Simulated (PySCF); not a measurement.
Gas-phase reaction: 2 I2 + SiHCl ⇌ SiI4 + HCl

Method: PySCF energies (xtb for GFN2) plus ideal-gas RRHO corrections (1 bar). † marks an energy on the PBE0/def2-TZVP geometry and frequencies; other levels use their own. All species are closed-shell singlets. B3LYP is the form with VWN-RPA correlation. I: scalar-relativistic def2 core potential, no spin-orbit coupling. SiHCl: computed as isolated molecules; such fragments, hydroxides, amides, oligomers or adducts are transient or little studied in the gas.

GFN2-xTB gives ΔH°(298 K) = -251 kJ.

Problem. What do r2SCAN/def2-TZVP†, B3LYP/def2-TZVP†, PBE/def2-TZVP† give?

Solution. r2SCAN/def2-TZVP†: -425 kJ; B3LYP/def2-TZVP†: -345 kJ; PBE/def2-TZVP†: -384 kJ. For scale, ΔH°(298 K) is -251 kJ at this level, -400 kJ at ωB97M-V/def2-TZVP†, and runs from -479 to -251 kJ over the 17 levels computed († marks an energy on the PBE0/def2-TZVP geometry).
